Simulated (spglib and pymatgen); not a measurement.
Tb2InCu2 in P4/mbm

Space group P4/mbm (No. 127); a = b = 7.4690 Å, c = 3.7737 Å, α = β = γ = 90.00°

```
atom  site  symmetry       x       y       z
----  ----  --------  ------  ------  ------
Tb      4h      m.2m  0.1728  0.3272  0.5000
In      2a     4/m..  0.0000  0.0000  0.0000
Cu      4g      m.2m  0.3801  0.1199  0.0000
```

In the conventional cell, repeated periodically, the Tb atom at (0.1728, 0.3272, 0.5000) of the first cell is replaced by Sc; no atom relaxes.

Task: What space group results, and how do the sites split?

Result: Orthorhombic, point group mm2 (order 4, from 16), Pearson symbol oS20. Sites in one of the equivalent settings:

Space group Amm2 (No. 38); a = 3.7737 Å, b = 10.5627 Å, c = 10.5627 Å, α = 90.00°, β = 90.00°, γ = 90.00°

| atom | site | symmetry | x | y | z |
|---|---|---|---|---|---|
| Tb | 4e | m.. | 0.5000 | 0.3272 | 0.5000 |
| Tb | 2b | mm2 | 0.5000 | 0.5000 | 0.8272 |
| Sc | 2b | mm2 | 0.5000 | 0.5000 | 0.1728 |
| In | 4d | m.. | 0.0000 | 0.2500 | 0.2500 |
| Cu | 4d | m.. | 0.0000 | 0.3801 | 0.0000 |
| Cu | 2a | mm2 | 0.0000 | 0.0000 | 0.8801 |
| Cu | 2a | mm2 | 0.0000 | 0.0000 | 0.1199 |

Coordinates from mp-1079779 of the Materials Project (computed, not measured). Worked out with spglib and pymatgen to 0.01 Å.
